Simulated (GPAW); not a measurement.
**Collinear magnetic orders of MnGePd with GPAW**

Does MnGePd prefer parallel or opposed moments, or none?

Main program and level: GPAW 26.7.0; PBE; plane waves with GPAW's PAW setups, scalar-relativistic.

**1. The starting structure**

It takes space group P-62m (No. 189, hexagonal). Conventional cell: a = 6.639 Å, b = 6.639 Å, c = 3.577 Å, α = 90.00°, β = 90.00°, γ = 120.00°. Mn has 5 Ge at 2.69 to 2.71 Å and 6 Pd at 2.84 to 2.97 Å nearest. Nearest to Ge lie 3 Pd at 2.50 Å and 6 Mn at 2.69 Å. Nearest to Ge lie 6 Pd at 2.48 Å and 3 Mn at 2.71 Å. Pd has 4 Ge at 2.48 to 2.50 Å and 6 Mn at 2.84 to 2.97 Å and 2 Pd at 2.98 Å nearest. Farther neighbours are not listed.

As a file:

```cif
data_structure
_symmetry_space_group_name_H-M 'P-62m'
_symmetry_Int_Tables_number 189
_cell_length_a 6.6390
_cell_length_b 6.6390
_cell_length_c 3.5770
_cell_angle_alpha 90.000
_cell_angle_beta 90.000
_cell_angle_gamma 120.000
_cell_volume 136.54
loop_
_atom_site_label
_atom_site_type_symbol
_atom_site_symmetry_multiplicity
_atom_site_Wyckoff_symbol
_atom_site_fract_x
_atom_site_fract_y
_atom_site_fract_z
_atom_site_occupancy
Mn1 Mn 3 g 0.59145 0.00000 0.50000 1
Ge1 Ge 2 c 0.33333 0.66667 0.00000 1
Ge2 Ge 1 b 0.00000 0.00000 0.50000 1
Pd1 Pd 3 f 0.25895 0.00000 0.00000 1
```

**2. Order 1, typed as ferro +++**

The parallel start comes first: it fits the smallest cell, keeps the most symmetry and shows whether parallel moments form.

File order1.py:

```python
import json
import numpy as np
from ase import Atoms
from ase.parallel import paropen, parprint
from gpaw import GPAW

atoms = Atoms(['Mn', 'Mn', 'Mn', 'Ge', 'Ge', 'Ge', 'Pd', 'Pd', 'Pd'],
    cell=[[6.639, 0.0, 0.0],
         [-3.3195, 5.74954266, 0.0],
         [0.0, 0.0, 3.577]],
    scaled_positions=[[0.59145, 0.0, 0.5],
         [0.40855, 0.40855, 0.5],
         [0.0, 0.59145, 0.5],
         [0.33333333, 0.66666667, 0.0],
         [0.66666667, 0.33333333, 0.0],
         [0.0, 0.0, 0.5],
         [0.25895, 0.0, 0.0],
         [0.74105, 0.74105, 0.0],
         [0.0, 0.25895, 0.0]],
    pbc=True,
    magmoms=[3.5, 3.5, 3.5, 0.0, 0.0, 0.0, 0.0, 0.0, 0.0])
atoms.calc = GPAW(mode={'name': 'pw', 'ecut': 550},
    xc='PBE',
    kpts={'size': (8, 8, 8), 'gamma': True},
    occupations={'name': 'fermi-dirac', 'width': 0.05},
    convergence={'density': 1e-05, 'energy': 1e-05},
    maxiter=200,
    symmetry={'tolerance': 1e-4},
    txt='order1.txt')
e = atoms.get_potential_energy(force_consistent=True)
res = {'free_energy': e, 'energy_sigma0': atoms.get_potential_energy(), 'fermi_energy': atoms.calc.get_fermi_level()}
res['moments'] = atoms.get_magnetic_moments().tolist()
res['total'] = atoms.get_magnetic_moment()
parprint('site moments (muB):', np.round(res['moments'], 3))
parprint(f"total moment: {res['total']:.3f} muB")
parprint(f'free energy: {e:.6f} eV')
atoms.calc.write('order1.gpw')
with paropen('results.json', 'w') as f:
    json.dump(res, f)
```

The run is started by

```bash
$ OMP_NUM_THREADS=1 mpirun -n 4 gpaw python order1.py > order1.log
```

What it wrote:

```text
site moments (muB): [ 3.335  3.335  3.335 -0.094 -0.094 -0.056 -0.039 -0.039 -0.039]
total moment: 9.785 muB
free energy: -56.677068 eV

--- order1.txt ---
Input parameters:
  mode=PW(ecut=550),
  convergence={'density': 1e-05, 'energy': 1e-05},
  kpts=MonkhorstPack(size=(8, 8, 8), gamma=True),
  maxiter=200,
  occupations=Occupations(name='fermi-dirac', width=0.05),
  symmetry=Symmetry(tolerance=0.0001),
  xc=XC(name='PBE')

Diagonalizing LCAO Hamiltonian
Converting LCAO to pw mode

         Mn
                 Mn
            GeGe    PMn
           Pd        Ge
                Pd

Atoms  # Å, Bohr magnetons
|   | symbol |         x |        y |        z |    initial magnetic moments |
|---|--------|-----------|----------|----------|-----------------------------|
| 0 |     Mn |  3.926637 | 0.000000 | 1.788500 | ( 0.0000,  0.0000,  3.5000) |
| 1 |     Mn |  1.356182 | 2.348976 | 1.788500 | ( 0.0000,  0.0000,  3.5000) |
| 2 |     Mn | -1.963318 | 3.400567 | 1.788500 | ( 0.0000,  0.0000,  3.5000) |
| 3 |     Ge | -0.000000 | 3.833028 | 0.000000 | ( 0.0000,  0.0000,  0.0000) |
| 4 |     Ge |  3.319500 | 1.916514 | 0.000000 | ( 0.0000,  0.0000,  0.0000) |
| 5 |     Ge |  0.000000 | 0.000000 | 1.788500 | ( 0.0000,  0.0000,  0.0000) |
| 6 |     Pd |  1.719169 | 0.000000 | 0.000000 | ( 0.0000,  0.0000,  0.0000) |
| 7 |     Pd |  2.459915 | 4.260699 | 0.000000 | ( 0.0000,  0.0000,  0.0000) |
| 8 |     Pd | -0.859585 | 1.488844 | 0.000000 | ( 0.0000,  0.0000,  0.0000) |

Unit cell  # Å
| periodic |         x |        y |        z |  lengths |     angles |
|----------|-----------|----------|----------|----------|------------|
|      yes |  6.639000 | 0.000000 | 0.000000 | 6.639000 |  90.000000 |
|      yes | -3.319500 | 5.749543 | 0.000000 | 6.639000 |  90.000000 |
|      yes |  0.000000 | 0.000000 | 3.577000 | 3.577000 | 120.000000 |

Number of symmetries: 12

BZ-sampling:
  Number of BZ points: 512
  Number of IBZ points: 50

  Monkhorst-Pack size: [8, 8, 8]
  Monkhorst-Pack shift: [0.0625, 0.0625, 0.0625]

K-points  # in reciprocal-cell coordinates
|     |                                coordinates |     weight |
|-----|--------------------------------------------|------------|
|   0 | (  0.00000000,   0.00000000,   0.00000000) | 0.00195312 |
|   1 | (  0.00000000,   0.00000000,   0.12500000) | 0.00390625 |
|   2 | (  0.00000000,   0.00000000,   0.25000000) | 0.00390625 |
|   3 | (  0.00000000,   0.00000000,   0.37500000) | 0.00390625 |
|   4 | (  0.00000000,   0.00000000,   0.50000000) | 0.00195312 |
|   5 | (  0.12500000,   0.00000000,   0.00000000) | 0.01171875 |
|   6 | (  0.12500000,   0.00000000,   0.12500000) | 0.02343750 |
|   7 | (  0.12500000,   0.00000000,   0.25000000) | 0.02343750 |
|   8 | (  0.12500000,   0.00000000,   0.37500000) | 0.02343750 |
|   9 | (  0.12500000,   0.00000000,   0.50000000) | 0.01171875 |
| ... |                                            |            |
|  49 | (  0.50000000,   0.50000000,   0.50000000) | 0.00585938 |

Plane wave coefficients: 4018
Cutoff: 550.0 eV

Spin-components: 2 (collinear spins)
Bands:           74
Projectors:      51
Spin-degeneracy: 1
Datatype:        complex128

Parallelization:
  kpt:    4
  domain: 1
  band:   1

Density:
  Valence electrons: 105.0
  Components: 2
  Grid points: [36 36 20]
  Charge: 0.0  # |e|

Potential:
  Grid points: [36 36 20]

species:
  Mn:
    name:    Manganese
    Z:       25.0
    valence: 15
    core:    10
    charge:  0.0  # [|e|]
    compensation charges:
      type: gauss
      rc: 0.38  # [Å]
      lmax: 2
    cutoffs:
      filter: 2.14  # [Å]
      core: 0.86  # [Å]
    projectors
    | kind |    occ | energy [eV] | rcut [Å] |
    |------|--------|-------------|----------|
    |   3s |  2.000 |     -85.859 |    1.275 |
    |   4s |  2.000 |      -5.106 |    1.275 |
    |   3p |  6.000 |     -54.597 |    1.281 |
    |   4p |  0.000 |      -1.371 |    1.281 |
    |   3d |  5.000 |      -6.771 |    1.138 |
    |    d |        |      20.441 |    1.138 |

    Using partial waves for Mn as LCAO basis

  Ge:
    name:    Germanium
    Z:       32.0
    valence: 4
    core:    28
    charge:  0.0  # [|e|]
    compensation charges:
      type: gauss
      rc: 0.32  # [Å]
      lmax: 2
    cutoffs:
      filter: 1.77  # [Å]
      core: 3.42  # [Å]
    projectors
    | kind |    occ | energy [eV] | rcut [Å] |
    |------|--------|-------------|----------|
    |   4s |  2.000 |     -11.726 |    1.005 |
    |   4p |  2.000 |      -3.896 |    1.005 |
    |    s |        |      15.485 |    1.005 |
    |    p |        |      23.315 |    1.005 |
    |    d |        |       0.000 |    1.005 |

    Using partial waves for Ge as LCAO basis

  Pd:
    name:    Palladium
    Z:       46.0
    valence: 16
    core:    30
    charge:  0.0  # [|e|]
    compensation charges:
      type: gauss
      rc: 0.38  # [Å]
      lmax: 2
    cutoffs:
      filter: 2.38  # [Å]
      core: 2.28  # [Å]
    projectors
    | kind |    occ | energy [eV] | rcut [Å] |
    |------|--------|-------------|----------|
    |   5s |  0.000 |      -3.315 |    1.228 |
    |   4p |  6.000 |     -51.209 |    1.360 |
    |   5p |  0.000 |      -0.314 |    1.360 |
    |   4d | 10.000 |      -4.047 |    1.228 |
    |    s |        |      23.896 |    1.228 |
    |    d |        |      23.165 |    1.228 |

    Using partial waves for Pd as LCAO basis

Reference energy: -677517.649930  # eV

eigensolver:
  PPCG
  Converge bands: occupied
  niter=2

density mixing:
  MSR1-Mixer
  Pratt-step length: 0.05
  Maximum mixing coefficient: 0.75
  Old densities: 10
  SVD Regularization: 0.005
  Good broyden scale: 1.0
  Trust region scale: 1.0
  Backstep threshold: 4.0
  History deletion threshold: 6.0
  Fourier metric: weight=20.0, sigma=0.015

occupation numbers:
  Fermi-Dirac:
    width: 0.0500  # eV

poisson solver:
  ecut: 4400.0  # eV

xc functional:
  name: PBE with 2 nearest neighbor stencil

convergence criteria:
- Maximum integral of absolute [dens]ity change: 1e-05 electrons / valence electron
- Maximum [total energy] change in last 3 cyles: 1e-05 eV / valence electron
- Maximum integral of absolute [eigenst]ate change: 4e-08 eV^2 / valence electron
maximum number of iterations: 200

SCF iterations
|iter     |      energy | eigst |  dens |  magmom |
|---------|-------------|-------|-------|---------|
|iter:   1|       0s |  -78.873678 | +0.60 |       | +10.5156|
|iter:   2|       9s |  -59.155195 | -0.39 | -0.54 | +10.2160|
|iter:   3|      17s |  -57.943180 | -1.52 | -1.12 | +10.1817|
|iter:   4|      26s |  -56.649861 | -1.17 | -1.20 | +10.0598|
|iter:   5|      35s |  -56.621811 | -2.19 | -1.49 |  +9.9862|
|iter:   6|      44s |  -56.638124 | -2.24 | -1.58 |  +9.8251|
|iter:   7|      53s |  -56.656615 | -2.65 | -1.84 |  +9.7639|
|iter:   8|      62s |  -56.659245 | -3.28 | -2.27 |  +9.7634|
|iter:   9|      72s |  -56.659915 | -3.67 | -2.62 |  +9.7728|
|iter:  10|      81s |  -56.660214c| -4.25 | -2.79 |  +9.7666|
|iter:  11|      90s |  -56.660175c| -4.66 | -3.05 |  +9.7700|
|iter:  12|      99s |  -56.660070c| -5.02 | -3.40 |  +9.7808|
|iter:  13|     108s |  -56.660076c| -5.68 | -3.82 |  +9.7835|
|iter:  14|     117s |  -56.660075c| -6.18 | -4.42 |  +9.7847|
|iter:  15|     127s |  -56.660075c| -6.61 | -4.79 |  +9.7849|
|iter:  16|     136s |  -56.660074c| -7.04 | -5.05c|  +9.7850|
|iter:  17|     143s |  -56.660075c| -7.42c| -5.52c|  +9.7850|

Converged in 17 steps
Energy contributions relative to reference atoms: (reference = -677517.649930)

Energy contributions:
  Kinetic:          51.268407
  Coulomb:         -54.707012
  Zero:              0.150644
  External:          0.000000
  Xc:              -53.355121
  Entropy:          -0.033987
  Spinorbit:         0.000000
  ----------------------------
  Free energy:     -56.677068
  Extrapolated:    -56.660075

dipole moment: (-28.017489, -48.527714, -55.184321)  # |e|*Ang

Total magnetic moment: (0.000000, 0.000000, 9.785027)

Local magnetic moments
|        x |        y |         z |
|----------|----------|-----------|
| 0.000000 | 0.000000 |  3.335149 |  # Mn   0
| 0.000000 | 0.000000 |  3.335149 |  # Mn   1
| 0.000000 | 0.000000 |  3.335149 |  # Mn   2
| 0.000000 | 0.000000 | -0.094353 |  # Ge   3
| 0.000000 | 0.000000 | -0.094353 |  # Ge   4
| 0.000000 | 0.000000 | -0.055545 |  # Ge   5
| 0.000000 | 0.000000 | -0.039192 |  # Pd   6
| 0.000000 | 0.000000 | -0.039192 |  # Pd   7
| 0.000000 | 0.000000 | -0.039192 |  # Pd   8

Fermi level: 9.395
Eigenvalues  # (at kpt = [0.000, 0.000, 0.000])
| band index |      eig [eV] | occ [0-1] |      eig [eV] | occ [0-1] |
|------------|---------------|-----------|---------------|-----------|
|          0 |       -71.598 |     1.000 |       -67.887 |     1.000 |
|        ... |               |           |               |           |
|         45 |         7.191 |     1.000 |         9.348 |     0.719 |
|         46 |         7.191 |     1.000 |         9.373 |     0.607 |
|         47 |         7.332 |     1.000 |         9.373 |     0.606 |
|         48 |         7.520 |     1.000 |         9.874 |     0.000 |
|         49 |         7.521 |     1.000 |         9.875 |     0.000 |
|         50 |         7.586 |     1.000 |         9.946 |     0.000 |
|         51 |         7.594 |     1.000 |         9.947 |     0.000 |
|         52 |         7.678 |     1.000 |        10.500 |     0.000 |
|         53 |         7.687 |     1.000 |        10.500 |     0.000 |
|         54 |         7.822 |     1.000 |        10.534 |     0.000 |
|         55 |         7.822 |     1.000 |        10.633 |     0.000 |
|         56 |         7.993 |     1.000 |        10.802 |     0.000 |
|         57 |         7.994 |     1.000 |        11.040 |     0.000 |
|         58 |         9.671 |     0.004 |        11.040 |     0.000 |
|         59 |        12.578 |     0.000 |        13.040 |     0.000 |
|         60 |        13.132 |     0.000 |        13.710 |     0.000 |
|        ... |               |           |               |           |
|         73 |        18.662 |     0.000 |        19.278 |     0.000 |

No gap
No difference between direct/indirect transitions
```

Wall time 2.8 min (4 MPI ranks of Intel Xeon Platinum 8375C at 2.90GHz (Ice Lake), shared host); peak memory 1.5 GiB.

Spin moment in the augmentation sphere by atom:

| atom | spin moment in the augmentation sphere (μB) |
| --- | --- |
| Mn1 | 3.34 |
| Mn2 | 3.34 |
| Mn3 | 3.34 |
| Ge4 | -0.09 |
| Ge5 | -0.09 |
| Ge6 | -0.06 |
| Pd7 | -0.04 |
| Pd8 | -0.04 |
| Pd9 | -0.04 |

Numbers from this step:

| Property | Result |
| --- | --- |
| magnetization | 9.785 μB |
| final state | ferromagnetic |

After 17 cycles the largest moment stands at 3.34 μB.

(Continued in part 2 of 2.)

[Logs and program files are shortened in this print: banners, set-up blocks, solver, clock and traceback lines can be left out without a mark of their own.]

[Logs are printed without paths, hosts, clocks, repeated set-up lines and the standing remarks that a program may print on its own settings, such as how far it seeks lower states.]

[Hosts, paths, dates, database ids (printed as entryN), source tags and the programs' standing remarks are cut or masked in the printed files.]

[Where a cell is said to come from a database of computed structures, the database is the Materials Project.]
